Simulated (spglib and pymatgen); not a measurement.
**NdSnRh in P-62m**

Space group P-62m (No. 189); a = 7.4440 Å, b = 7.4440 Å, c = 4.1739 Å, α = 90.00°, β = 90.00°, γ = 120.00°

| atom | site | symmetry | x | y | z |
|---|---|---|---|---|---|
| Nd | 3f | m2m | 0.0000 | 0.5866 | 0.0000 |
| Sn | 3g | m2m | 0.7510 | 0.7510 | 0.5000 |
| Rh | 1a | -62m | 0.0000 | 0.0000 | 0.0000 |
| Rh | 2d | -6.. | 0.3333 | 0.6667 | 0.5000 |

In the conventional cell, repeated periodically, the Sn atom at (0.7510, 0.7510, 0.5000) of the first cell is removed; no atom relaxes.

### Question
What space group results, and how do the sites split?

### Answer
Orthorhombic, point group mm2 (order 4, from 12), Pearson symbol oS16. Geometry alone; nothing is said of energy. Sites in one of the equivalent settings:

Space group Amm2 (No. 38); a = 4.174 Å, b = 12.893 Å, c = 7.444 Å, α = 90.00°, β = 90.00°, γ = 90.00°

| atom | site | symmetry | x | y | z |
|---|---|---|---|---|---|
| Nd | 4d | m.. | 0.0000 | 0.2933 | 0.2933 |
| Nd | 2a | mm2 | 0.0000 | 0.0000 | 0.4134 |
| Sn | 4e | m.. | 0.5000 | 0.1245 | 0.1245 |
| Rh | 2a | mm2 | 0.0000 | 0.0000 | 0.0000 |
| Rh | 4e | m.. | 0.5000 | 0.1667 | 0.5000 |

Coordinates from mp-567214 of the Materials Project (computed, not measured). (spglib and pymatgen; tolerance 0.01 Å.)
